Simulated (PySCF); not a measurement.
Si(AsH2)(F)2(Me) (CH5AsF2Si), SMILES C[Si](F)(F)[AsH2]. Atoms are numbered in the order given.

```xyz
10

C      1.5391    -1.7981     0.0000
Si    -0.0657    -0.8633     0.0000
F     -0.9325    -1.3141    -1.2993
F     -0.9325    -1.3141     1.2993
As     0.0208     1.5015     0.0000
H      2.1336    -1.5491    -0.8927
H      1.3463    -2.8833     0.0000
H      2.1336    -1.5491     0.8927
H      1.0850     1.4805     1.1014
H      1.0850     1.4805    -1.1014
```

The structure is a stationary point at B3LYP-D3(BJ)/def2-SVP. This is a generated structure with no PubChem entry under its InChIKey; it may be hypothetical.

Method: ωB97X/def2-TZVP in PySCF.

Symmetry labels are those of the subgroup Cs that the program uses (full group Cs).

List the valence orbital energies around the gap with their symmetry. (Estimate from the structure and the level; the computed values follow.)


| orbital | symmetry | energy (eV) |
|---|---|---|
| HOMO−7 | A" | -14.93 |
| HOMO−6 | A" | -14.57 |
| HOMO−5 | A' | -14.41 |
| HOMO−4 | A" | -14.06 |
| HOMO−3 | A' | -13.16 |
| HOMO−2 | A" | -13.00 |
| HOMO−1 | A' | -11.52 |
| HOMO | A' | -9.98 |
| LUMO | A" | 2.15 |
| LUMO+1 | A' | 2.21 |
| LUMO+2 | A' | 2.57 |
| LUMO+3 | A" | 3.29 |
